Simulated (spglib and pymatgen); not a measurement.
Input:

```
Eu2Nb5O9
1.0
    4.17921     0.00000     0.00000
    0.00000     4.17921     0.00000
    0.00000     0.00000    12.07483
Eu Nb O
2 5 9
Direct
  0.50000   0.50000   0.17169
  0.50000   0.50000   0.82831
  0.00000   0.00000   0.00000
  0.00000   0.00000   0.33582
  0.00000   0.00000   0.66418
  0.00000   0.50000   0.50000
  0.50000   0.00000   0.50000
  0.00000   0.50000   0.32043
  0.00000   0.50000   0.67957
  0.50000   0.00000   0.32043
  0.50000   0.00000   0.67957
  0.00000   0.00000   0.16203
  0.00000   0.00000   0.83797
  0.00000   0.50000   0.00000
  0.50000   0.00000   0.00000
  0.50000   0.50000   0.50000
```

### Question
What is the symmetry of this crystal? Give space group, standard cell and sites.

### Answer
Tetragonal, point group 4/mmm, Pearson symbol tP16; the primitive cell holds 16 atoms. Sites, in one of the equivalent choices of origin:

Space group P4/mmm (No. 123); a = 4.179 Å, b = 4.179 Å, c = 12.075 Å, α = 90.00°, β = 90.00°, γ = 90.00°

```tsv
atom	site	symmetry	x	y	z
Eu	2h	4mm	0.5000	0.5000	0.1717
Nb	1a	4/mmm	0.0000	0.0000	0.0000
Nb	2g	4mm	0.0000	0.0000	0.3358
Nb	2e	mmm.	0.0000	0.5000	0.5000
O	4i	2mm.	0.0000	0.5000	0.3204
O	2g	4mm	0.0000	0.0000	0.1620
O	2f	mmm.	0.0000	0.5000	0.0000
O	1d	4/mmm	0.5000	0.5000	0.5000
```

Structure: Materials Project mp-1213102, relaxed with DFT. Worked out with spglib and pymatgen to 0.01 Å.
